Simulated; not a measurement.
# CaCu3 (built on the sites of a database entry of MgAg3): following an unstable mode

Aim: this structure of CaCu3 (built on the sites of a database entry of MgAg3) is to be tested for unstable modes, and one is followed downhill.

Program: an electronic-structure code. Level of theory: DFT PBEsol, scalar-relativistic, plane waves, PAW. Results are calculated unless marked as measured.

The structure was built from a prototype and need not be the compound's stable phase.

### Step 1. Starting point

Symmetry: Pm-3m, No. 221, cubic system. Conventional cell: a = 3.975 Å, b = 3.975 Å, c = 3.975 Å, α = 90.00°, β = 90.00°, γ = 90.00°. Nearest to Ca lie 12 Cu at 2.81 Å. Cu has 8 Cu at 2.81 Å and 4 Ca at 2.81 Å nearest. Farther neighbours are not listed.

### Step 2. Phonons on a q mesh

The cell comes from relaxations at this level that are not shown. Stability and thermal properties need the whole zone. Linear response on a 2×2×2 q mesh gives force constants as far as a supercell of that size would.

Contents of input.yaml:

```yaml
crystal:
  lattice:
    - [3.9752433592, 0.0, 0.0]
    - [0.0, 3.9752433592, 0.0]
    - [0.0, 0.0, 3.9752433592]
  atoms:
    - { symbol: Ca, position: [0.0, 0.0, 0.0] }
    - { symbol: Cu, position: [0.0, 0.5, 0.5] }
    - { symbol: Cu, position: [0.5, 0.0, 0.5] }
    - { symbol: Cu, position: [0.5, 0.5, 0.0] }
kpoints:
  mp_grid: { grid: [10, 10, 10] }
hamiltonian:
  xc: pbesol
scf:
  occupations: { method: methfessel_paxton, width: 0.15 }
output:
  eigenvalues: true
phonons:
  method: dfpt
  qmesh: [2, 2, 2]
  temperatures: { t_max: 1000, t_step: 50 }
  qpath:
    path:
      - [[0.0, 0.0, 0.0], [0.0, 0.5, 0.0], [0.5, 0.5, 0.0], [0.0, 0.0, 0.0], [0.5, 0.5, 0.5], [0.0, 0.5, 0.0]]
      - [[0.5, 0.5, 0.5], [0.5, 0.5, 0.0]]
    npoints: 10
```

Started as:

```console
$ dft run input.yaml --threads 8 --pin off --max-ram 14336MiB --backend cpu --events-out ev --progress --plain --runs-dir out
```

Numbers of over 12 decimals in the logs are rounded to 6 here.

The log of the run:

```text
Engine: dft, aarch64-unknown-linux-gnu
Pseudopotentials: kind: paw
Pseudopotential: Ca, paw, valence charge 10, recommended cutoff 420 eV (normal), Ca.paw
Pseudopotential: Cu, paw, valence charge 19, recommended cutoff 420 eV (normal), Cu.paw
Functional definition: PBEsol
  exchange = pbesol_x
  correlation = pbesol_c
Crystal: 4 atoms, lattice volume = 62.819 Å³
Basis set: ecut = 420 eV, 1237 PW (Γ), exchange–correlation on 54×54×54 points (8 copies of the dense FFT grid, shifted against one another)
Bands: 41, of which v1, the nominal top of the filled ones, is band 34 counted from 1 (33 counted from 0)
Symmetry: 48 space group operations
k-points: 56 of 1000
Non-local potential: Ca, projectors of the file, l = 0: 3, l = 1: 2, l = 2: 2
Non-local potential: Cu, projectors of the file, l = 0: 3, l = 1: 2, l = 2: 3, l = 3: 1
PAW form: soft (Blöchl's): semilocal exchange-correlation on the pseudo side does not see the compensation charge
PAW frozen core: Ca, regenerated for the run's functional, and the local potential with it (the file was generated under x = pbe(κ = 0.804, μ = 0.219515), c = pbe(β = 0.066725))
PAW frozen core: Cu, regenerated for the run's functional, and the local potential with it (the file was generated under x = pbe(κ = 0.804, μ = 0.219515), c = pbe(β = 0.066725))
PAW one-centre angular grid: Ca, 110 points (default); XC on 64 Gauss nodes
PAW one-centre angular grid: Cu, 590 points (default); XC on 64 Gauss nodes
Initial density: superposition of atomic densities (neutral atoms: chi_scale 0, normalization atom), corrected by the library's trained network
Initial wavefunctions: pseudopotential atomic-orbital guess
Functional: x = pbesol(κ = 0.804, μ = 0.123457), c = pbesol(β = 0.046)
SCF iter   1: F=—  HF=-21559.201645 eV  |F-HF|=—  |Δ(HF+E_count)|=         —  Δρ=1.65e-2  dr2=9.75e-2  ethr=1.77e-3  ⟨swp⟩=8.0  Hψ=9984  notcnv=0
preconditioner: auto → Kerker (q_TF=auto, 2.758 Å⁻¹)  [metal: Δε(μ)=0.055 eV  Ē_g=9.447 eV  σ=0.150 eV  W_gap=0.31  n_scr=26 (ndim 8)  ℏωp=30.0 eV  f_vac=0.000  D(μ)=1.74/eV (n_scr^D=18)]
SCF iter   2: F=—  HF=-21559.181053 eV  |F-HF|=—  |Δ(HF+E_count)|=   2.06e-2  S|Δr|=    0.00e0  Δρ=3.37e-3  dr2=5.39e-3  ethr=1.46e-4  ⟨swp⟩=2.0  Hψ=3730  notcnv=0  defer=5
SCF iter   3: F=—  HF=-21559.179951 eV  |F-HF|=—  |Δ(HF+E_count)|=   1.10e-3  S|Δr|=    0.00e0  Δρ=1.93e-3  dr2=2.02e-3  ethr=8.05e-6  ⟨swp⟩=1.4  Hψ=2248  notcnv=0  defer=5
SCF iter   4: F=—  HF=-21559.179306 eV  |F-HF|=—  |Δ(HF+E_count)|=   6.46e-4  S|Δr|=    0.00e0  Δρ=2.69e-4  dr2=2.36e-5  ethr=3.01e-6  ⟨swp⟩=2.7  Hψ=3497  notcnv=0  defer=5
SCF iter   5: F=—  HF=-21559.179356 eV  |F-HF|=—  |Δ(HF+E_count)|=   5.03e-5  S|Δr|=    0.00e0  Δρ=7.81e-5  dr2=3.13e-6  ethr=3.52e-8  ⟨swp⟩=2.0  Hψ=4087  notcnv=0  defer=5
SCF iter   6: F=—  HF=-21559.179357 eV  |F-HF|=—  |Δ(HF+E_count)|=   7.67e-7  S|Δr|=    0.00e0  Δρ=2.49e-5  dr2=3.62e-7  ethr=4.67e-9  ⟨swp⟩=2.0  Hψ=2408  notcnv=0  defer=5
SCF iter   7: F=—  HF=-21559.179357 eV  |F-HF|=—  |Δ(HF+E_count)|=   3.83e-8  S|Δr|=    0.00e0  Δρ=4.28e-6  dr2=1.08e-8  ethr=5.41e-10  ⟨swp⟩=2.2  Hψ=2670  notcnv=0  defer=5
SCF iter   8: F=—  HF=-21559.179357 eV  |F-HF|=—  |Δ(HF+E_count)|=  2.55e-11  S|Δr|=    0.00e0  Δρ=1.44e-6  dr2=9.56e-10  ethr=1.61e-11  ⟨swp⟩=2.0  Hψ=3293  notcnv=0  defer=5
SCF iter   9: F=—  HF=-21559.179357 eV  |F-HF|=—  |Δ(HF+E_count)|=  9.82e-11  S|Δr|=    0.00e0  Δρ=2.66e-7  dr2=3.94e-11  ethr=1.43e-12  ⟨swp⟩=2.0  Hψ=2885  notcnv=0  defer=5
SCF iter  10: F=-21559.179357 eV  HF=-21559.179357 eV  |F-HF|=0.00e0  |Δ(HF+E_count)|=  3.64e-12  S|Δr|=    0.00e0  Δρ=7.43e-8  dr2=5.14e-12  ethr=1.00e-12  ⟨swp⟩=8.8  Hψ=10980  notcnv=0
SCF 1 converged in 10 iterations: F = -21559.179357 eV  dr2 = 5.14e-12
  greatest PAW one-centre occupation: 1.000 electrons in one spin orbital (limit 2), on the Cu atom at site 3 (counted from 0), in its partial waves of l = 0
phonons: the bands overlap, so this run is a metal and interpolates without the dipole-dipole term. If the crystal is really an insulator or semiconductor, its LO-TO splitting is missing
NSCF: frozen V_eff on 56 k-points
NSCF: frozen V_eff on 216 k-points
DFPT response loops at q = (0, 0, 0) (fractional): preconditioner auto → Kerker (q_TF=auto, 2.758 Å⁻¹) (partly filled bands, converged f_vac=0.000); β = 1.00, the filter's whole step (`scf.mixing.beta` (0.50) is not read by the response loops under this deck's `scf.mixing.preconditioner`; to damp them name `kerker` or `kerker_dos`, under which they read `scf.mixing.beta`, and type it under 1.00, their step now; both keys bind the ground state too); Broyden in place of MSR1
NSCF: frozen V_eff on 432 k-points
DFPT response loops at q = (0, 0, -0.5) (fractional): mixed as the last ones told, above
NSCF: frozen V_eff on 432 k-points
DFPT response loops at q = (0, -0.5, -0.5) (fractional): mixed as the last ones told, above
NSCF: frozen V_eff on 432 k-points
DFPT response loops at q = (-0.5, -0.5, -0.5) (fractional): mixed as the last ones told, above
SCF converged after 10 iterations
Stability not checked: this state was not tested for a lower state beside it, because cold or Methfessel-Paxton smearing, or corrected tetrahedra, fill the levels in a way that the test cannot read (fill_not_monotonic; see scf.lower_state_search)
Free energy (F): -21559.179357 eV
Harris-Foulkes:  -21559.179357 eV  (|F-HF|=0.00e0)
Internal energy: -21559.180881 eV  (E = F + TS)
E sigma→0 (E₀):  -21559.179738 eV
Entropy (-TS):   0.001524 eV (0.381 meV/atom)
Fermi energy:    12.746592 eV
Step filling:    the computed levels leave a gap of 0.0739 eV = 0.5 smearing widths at the electron count; against every level under it full and every level over it empty, smearing changes F+E_penalty+E_count by +1.903 meV and its σ→0 estimate by +1.522 meV
--- Per-component energies (eV) ---
  E_band       = -1388.093758
  E_kinetic    = 1181.438359
  E_local      = -14715.286323  (includes V_loc(G=0)·N_el)
  E_nonlocal   = 1243.820145
  E_hartree    = 6419.496244
  E_xc         = -401.220557
  E_vxc        = -514.262571  (∫ρ·V_xc dr)
  E_paw        = -5720.977845  (= ΣΔE_a)
  E_vpaw       = -1422.796539  (= ΣTr[D̂ρ^β])
  E_aug_tail   = 0.000856  (compensation charges beyond the density's cutoff)
  E_ewald      = -9567.189161
  E_core_change = 0.737401  (= ΣΔE_core)
  E_smearing   = 0.001524  (= −TS)
  E_closure    = -0.000000  (closes the sum)
  Σ components = -21559.179357   (vs F -21559.179357, Δ=0.00e0)
--- Band table (eV; the first three rows and the last of 56) ---
  k-point 0: bands = [... 30 lower, 10.7834, 10.7834, 14.5194, 14.5194, 14.5891, 14.5891, 14.5891, 17.9049, ... 3 higher]
  k-point 1: bands = [... 30 lower, 10.7125, 10.7835, 13.3953, 14.5290, 14.6097, 14.6097, 15.4950, 17.8898, ... 3 higher]
  k-point 2: bands = [... 30 lower, 10.5283, 10.7836, 12.1653, 14.5577, 14.6275, 14.6275, 16.2214, 17.8872, ... 3 higher]
  k-point 55: bands = [... 30 lower, 10.6459, 11.7794, 13.0029, 13.0029, 13.0029, 13.0412, 13.0412, 13.0412, ... 3 higher]
--- Phonons (Γ-DFPT): 3 representative perturbations + reference (Σ response iterations 11) ---
  ASR residual: 3.710e-5 → 0.000e0 eV/Å²; symmetrization residual: 1.246e-5 eV/Å²
  ASR residual per site (eV/Å²): 2.12e-5 3.71e-5 3.71e-5 3.71e-5
  Γ frequencies (cm⁻¹): -48.86 -48.86 -48.86 0.00 0.00 0.00 140.13 140.13 140.13 250.24 250.24 250.24
--- Phonons (arbitrary-q DFPT): 4 irreducible q on the 2×2×2 mesh ---
  q = [0.0000, 0.0000, 0.0000] (star 1, of the zone-centre solve; hermiticity 3.68e-6, symmetrization 5.78e-12): -48.86 -48.86 -48.86 0.00 0.00 0.00 140.13 140.13 140.13 250.24 250.24 250.24
  q = [0.0000, 0.0000, -0.5000] (star 3, 7 solved perturbations in 1332 linear systems a pass and spin channel, the states on 216 of 1000 k-point pairs; hermiticity 2.01e-6, symmetrization 9.05e-13): -48.58 -48.58 -16.20 72.72 72.72 129.73 131.72 134.05 134.05 237.21 237.21 239.41
  q = [0.0000, -0.5000, -0.5000] (star 3, 7 solved perturbations in 1332 linear systems a pass and spin channel, the states on 216 of 1000 k-point pairs; hermiticity 6.99e-9, symmetrization 1.49e-12): -51.57 -40.74 51.08 80.25 80.25 124.58 126.95 126.95 146.16 209.42 254.25 254.25
  q = [-0.5000, -0.5000, -0.5000] (star 1, 3 solved perturbations in 468 linear systems a pass and spin channel, the states on 216 of 1000 k-point pairs; hermiticity 2.79e-6, symmetrization 1.51e-12): -61.56 -61.56 -61.56 -57.03 -57.03 45.91 145.71 145.71 145.71 257.07 257.07 257.07
  sum rule: each row above includes the acoustic sum rule's correction from the zone centre's row sums; it moved no ω² by more than (0.40 cm⁻¹)²
  mesh force constants: q→R imaginary residual 1.76e-17; ASR residual 3.710e-5 → 0.000e0 eV/Å²; symmetrization residual 2.665e-15 eV/Å²
  interpolated dispersion: 62 rows × 12 modes
  density of states and harmonic sums: on the 16×16×16 q-mesh, interpolated from the force constants of a 2×2×2 supercell (no non-analytic term)
  largest difference from the sums on the solved wave vectors: F 2.52e-1 eV, S 3.25e-4 and C_V 7.60e-5 eV/K
  zero-point energy: 0.085535 eV/cell   skipped modes (ω ≤ 0): 421, of them read as no rigid motion or as one in doubt: 418 (2.406e0 modes/cell left out, lowest -61.56 cm⁻¹)   left out of the sums: 2.01e-1 of the cell's modes: C_V's classical limit lies that fraction below 3 k_B per atom; for a crystal, a wire or a layer, F and S can be off by more, and a phonons.interpolated_qmesh denser along its periods is the remedy for the sampling
```

The job ended after 5 min (8 threads of Arm Neoverse N1, shared host; peak memory 1.7 GiB).

In the SCF lines HF is the Harris–Foulkes energy and dr2 the Hartree energy of the density residual, in eV; the loop may stop once dr2 is under the threshold and the program's other checks hold. Hψ counts applications of the Hamiltonian.

Numbers from this step:

| Quantity | Value |
| --- | --- |
| volume per atom | 15.70 Å³ |
| gap on the k-mesh | 0 eV |
| sum-rule residual before enforcement | 3.71e-5 eV/Å² |
| lowest frequency on the path | -61.56 cm⁻¹ |
| point group | m-3m |
| highest frequency on the path or at a solved wavevector | 257.1 cm⁻¹ |
| highest optical mode at the zone centre (no LO-TO term) | 250.2 cm⁻¹ |
| lowest optical zone-centre mode | -48.86 cm⁻¹ |
| lowest mode on the q mesh (acoustic modes at Γ apart) | -61.56 cm⁻¹ |

Frequencies (cm⁻¹) solved at each irreducible wavevector; negative means imaginary. Frequencies by wavevector, by row:

```csv
q in reciprocal lattice units,star,mode 1,mode 2,mode 3,mode 4,mode 10,mode 11,mode 12
0 0 0,1,-48.9,-48.9,-48.9,0,250.2,250.2,250.2
0 0 -0.5,3,-48.6,-48.6,-16.2,72.7,237.2,237.2,239.4
0 -0.5 -0.5,3,-51.6,-40.7,51.1,80.2,209.4,254.2,254.2
-0.5 -0.5 -0.5,1,-61.6,-61.6,-61.6,-57,257.1,257.1,257.1
```

Interpolated from a 2×2×2 q mesh, rough between the solved points. Phonon branches along the path, in cm⁻¹:

```csv
point,branch 1,branch 2,branch 3,branch 4,branch 9,branch 10,branch 11,branch 12
Γ,-49,-49,-49,0,140,250,250,250
halfway,-47,-47,-33,49,137,244,244,246
X,-49,-49,-16,73,134,237,237,239
halfway,-50,-45,34,79,138,226,246,248
M,-52,-41,51,80,146,209,254,254
halfway,-48,-47,8,60,138,236,236,254
Γ,-49,-49,-49,0,140,250,250,250
halfway,-48,-48,27,46,139,223,252,252
R,-62,-62,-62,-57,146,257,257,257
halfway,-49,-49,25,39,140,234,250,252
X,-49,-49,-16,73,134,237,237,239
jump to R,-62,-62,-62,-57,146,257,257,257
halfway,-53,-50,23,23,146,239,256,256
M,-52,-41,51,80,146,209,254,254
```

Symmetry leaves 4 wavevectors to solve. The lowest mode among them, the acoustic zeros apart, lies at q = (-0.5, -0.5, -0.5) and is imaginary, 61.6i cm⁻¹, so the energy falls along it.

### Step 3. The mode frozen in, largest atomic shift 0 Å

The mode followed lies at q = (-0.5, -0.5, -0.5) with frequency 57.0i cm⁻¹ and is 2-fold degenerate, one of the unstable modes though not the softest. At small amplitude the distorted cell has space group no. 139 by a symmetry search on the positions. The undistorted cell that holds it gives the zero of energy on the same k mesh.

System of this step: CaCu3 (built on the sites of a database entry of MgAg3). Symmetry: Pm-3m, No. 221, cubic system. The conventional cell has a = 3.975 Å, b = 3.975 Å, c = 3.975 Å, α = 90.00°, β = 90.00°, γ = 90.00°. Ca has 12 Cu at 2.81 Å nearest. Nearest to Cu lie 8 Cu at 2.81 Å and 4 Ca at 2.81 Å. Farther neighbours are not listed.

Contents of input.yaml:

```yaml
crystal:
  lattice:
    - [3.9752433592, 3.9752433592, 0.0]
    - [3.9752433592, 0.0, 3.9752433592]
    - [3.9752433592, 0.0, -3.9752433592]
  atoms:
    - { symbol: Ca, position: [0.0, 0.0, 0.0] }
    - { symbol: Ca, position: [0.0, 0.5, 0.5] }
    - { symbol: Cu, position: [0.5, 0.0, 0.5] }
    - { symbol: Cu, position: [0.5, 0.5, 0.0] }
    - { symbol: Cu, position: [0.0, 0.5, 0.0] }
    - { symbol: Cu, position: [0.0, 0.0, 0.5] }
    - { symbol: Cu, position: [0.5, 0.0, 0.0] }
    - { symbol: Cu, position: [0.5, 0.5, 0.5] }
kpoints:
  mp_grid: { grid: [8, 8, 8] }
hamiltonian:
  xc: pbesol
scf:
  occupations: { method: methfessel_paxton, width: 0.15 }
output:
  forces: true
  stress: true
  eigenvalues: true
```

The log of the run:

```text
[...]
Crystal: 8 atoms, lattice volume = 125.638 Å³
Basis set: ecut = 420 eV, 2445 PW (Γ), exchange–correlation on 80×80×80 points (8 copies of the dense FFT grid, shifted against one another)
Bands: 81, of which v1, the nominal top of the filled ones, is band 67 counted from 1 (66 counted from 0)
Symmetry: 96 space group operations
[...]
k-points: 29 of 512
[...]
k-point 0: bands = [... 63 lower, 11.7801, 13.0020, 13.0020, 13.0020, 13.0409, 13.0409, 13.0409, 14.5186, ... 10 higher]
  k-point 1: bands = [... 63 lower, 11.1893, 12.6470, 12.7578, 12.7578, 13.4106, 13.4106, 13.7968, 13.7968, ... 10 higher]
  k-point 2: bands = [... 63 lower, 10.7268, 12.4053, 12.6233, 12.6233, 13.2247, 13.2247, 13.5922, 13.8944, ... 10 higher]
  k-point 28: bands = [... 63 lower, 10.5479, 10.6061, 10.6061, 12.9702, 12.9702, 13.8102, 13.8102, 14.9685, ... 10 higher]
[key lines of the parts left out:]
SCF converged after 7 iterations
Free energy (F): -43118.351784 eV
Fermi energy:    12.742125 eV
P = ⅓ Tr σ = -0.0111 GPa (-0.111 kbar)
```

Run time: 4.4 s. Hardware: 8 threads; peak memory 0.82 GiB; 32 s of CPU time.

This step gave:

| Item | Value |
| --- | --- |
| pressure | -0.01112 GPa |
| energy from the undistorted cell | 0 meV/atom |

The run ends at a pressure of -0.01 GPa.

### Step 4. The mode frozen in, largest atomic shift 0.6 Å

The atoms are moved along the unstable eigenvector, the largest shift by 0.6 Å, with the cell fixed.

input.yaml, the sections that differ from step 3:

```yaml
crystal:
  lattice:
    - [3.9752433592, 3.9752433592, 0.0]
    - [3.9752433592, 0.0, 3.9752433592]
    - [3.9752433592, 0.0, -3.9752433592]
  atoms:
    - { symbol: Ca, position: [0.0, 0.0, 0.0] }
    - { symbol: Ca, position: [0.0, 0.5, 0.5] }
    - { symbol: Cu, position: [0.5, 0.0377335389, 0.5377335389] }
    - { symbol: Cu, position: [0.5, 0.4622664611, -0.0377335389] }
    - { symbol: Cu, position: [-0.1509341557, 0.5754670778, 0.0754670778] }
    - { symbol: Cu, position: [0.1509341557, -0.0754670778, 0.4245329222] }
    - { symbol: Cu, position: [0.5, 0.0377335389, -0.0377335389] }
    - { symbol: Cu, position: [0.5, 0.4622664611, 0.5377335389] }
# kpoints, hamiltonian, scf, output: as in step 3
```

The log of the run:

```text
[...]
Crystal: 8 atoms, lattice volume = 125.638 Å³
Basis set: ecut = 420 eV, 2445 PW (Γ), exchange–correlation on 80×80×80 points (8 copies of the dense FFT grid, shifted against one another)
Bands: 81, of which v1, the nominal top of the filled ones, is band 67 counted from 1 (66 counted from 0)
Symmetry: 16 space group operations
[...]
k-points: 59 of 512
[...]
k-point 0: bands = [... 63 lower, 11.2349, 12.5547, 12.5547, 12.8330, 13.1494, 13.6162, 13.6162, 14.3158, ... 10 higher]
  k-point 1: bands = [... 63 lower, 10.8202, 12.5076, 12.5575, 12.7769, 13.4391, 13.7416, 13.8945, 13.8970, ... 10 higher]
  k-point 2: bands = [... 63 lower, 10.7613, 12.4278, 12.4390, 12.5043, 13.3398, 13.3782, 13.8438, 13.9991, ... 10 higher]
  k-point 58: bands = [... 63 lower, 10.7865, 10.8524, 11.6065, 11.8968, 11.8968, 14.3144, 14.3144, 14.7074, ... 10 higher]
[key lines of the parts left out:]
SCF converged after 8 iterations
Free energy (F): -43118.642351 eV
Fermi energy:    12.741935 eV
P = ⅓ Tr σ = 1.4964 GPa (14.964 kbar)
```

Wall time 9.4 s (8 threads); peak memory 0.97 GiB.

Numbers from this step:

```
pressure                         : 1.496 GPa
energy from the undistorted cell : -36.64 meV/atom
```

The energy, extrapolated to zero smearing, is -36.64 meV/atom against the undistorted cell.

The run ends at a pressure of 1.50 GPa, with forces up to 0.65 eV/Å.

### Step 5. Energy along the mode, all amplitudes (two of the runs are shown above)

An imaginary frequency means negative curvature, so the energy should fall and then rise again as anharmonic terms take over.

This step gave:

* depth at the lowest point sampled: 36.64 meV/atom
* largest atomic shift at that point: 0.6 Å

Energy from the parent against largest atomic shift:

```csv
largest atomic shift (Å),energy from the parent (meV/atom)
0.000,0
0.040,-0.232
0.080,-0.921
0.140,-2.77
0.220,-6.61
0.320,-13.3
0.450,-24.2
0.600,-36.6
```

Displacement at unit largest shift by atom:

```csv
atom,x (Å),y (Å),z (Å),size
Ca1,0.00,0.00,0.00,0.00
Ca2,0.00,0.00,0.00,0.00
Cu3,0.50,0.00,0.00,0.50
Cu4,-0.50,0.00,0.00,0.50
Cu5,0.00,-1.00,0.00,1.00
Cu6,0.00,1.00,0.00,1.00
Cu7,0.00,0.00,0.50,0.50
Cu8,0.00,0.00,-0.50,0.50
```

The lowest of the steps tried is the last one, at 0.6 Å, 36.6 meV/atom below the parent; the bottom of the well need not coincide with a step.

(Continued in part 2 of 3.)

[Logs are printed without paths, hosts, clocks, repeated set-up lines and the standing remarks that a program may print on its own settings, such as how far it seeks lower states.]

[Hosts, paths, dates, database ids (printed as entryN), source tags and the programs' standing remarks are cut or masked in the printed files.]
